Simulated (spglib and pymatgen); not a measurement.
**Er₆GaCo₂ in Immm**

Space group Immm (No. 71); a = 9.219 Å, b = 9.421 Å, c = 9.864 Å, α = β = γ = 90.00°

```tsv
atom	site	symmetry	x	y	z
Er	8l	m..	0.0000	0.2996	0.2672
Er	8m	.m.	0.1957	0.0000	0.3188
Er	8n	..m	0.2169	0.1833	0.0000
Ga	2b	mmm	0.5000	0.0000	0.0000
Ga	2d	mmm	0.0000	0.5000	0.0000
Co	4h	m2m	0.0000	0.1253	0.5000
Co	4i	mm2	0.0000	0.0000	0.1138
```

**Question.** Decompose the zone-centre vibrations into irreducible representations and say which are IR or Raman active.

**Answer.** Point group mmm, 18 atoms in the primitive cell, 54 modes. Γ = 8Ag + 5B1g + 5B2g + 6B3g + 3Au + 9B1u + 9B2u + 9B3u. Acoustic: B1u + B2u + B3u. IR active: 8B1u + 8B2u + 8B3u. Raman active: 8Ag + 5B1g + 5B2g + 6B3g. Silent: 3Au. (Labels as in phonopy's character tables, standard setting.)

The structure is the DFT-relaxed one (GGA, GGA+U or r2SCAN) of Materials Project entry mp-1190071. Worked out with spglib and pymatgen to 0.01 Å.
